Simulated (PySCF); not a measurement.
Gas-phase reaction: 4 Al(CH3)3 ⇌ 2 Al2H6 + 3 C4H8 (cyclic)

Computed with PySCF and rigid-rotor harmonic-oscillator thermochemistry at 1 bar. † marks an energy on the PBE0/def2-TZVP geometry and frequencies; other levels use their own. MP2 freezes the core. All species are closed-shell singlets. Methyl groups turn as free rotors in Al(CH3)3. Al2H6: computed as isolated molecules; such fragments, hydroxides, amides, oligomers or adducts are transient or little studied in the gas. MP2 isn't extrapolated to the basis-set limit; its ΔH°(298 K) is 443.5 kJ in def2-SVP and 553.6 kJ in def2-TZVPP. The harmonic model lacks anharmonicity and excited electronic states, which grow with temperature; levels with a mode under 35 cm⁻¹ are left out.

```csv
level,"ΔE electronic, kJ","ΔH°(298 K), kJ","ΔS°(298 K), J/K","ΔG°(2500 K), kJ"
BLYP/def2-TZVP†,602,581,-53,702
M06-2X/def2-TZVP†,625,604,-53,725
MP2/def2-SVP†,465,443,-53,564
PBE/def2-SVP,481,458,-52,570
PBE0/def2-TZVP,545,524,-53,645
r2SCAN/def2-TZVP†,591,570,-53,691
```
ΔH° is lowest at MP2/def2-SVP† and highest at M06-2X/def2-TZVP†. No reference value is set beside these.
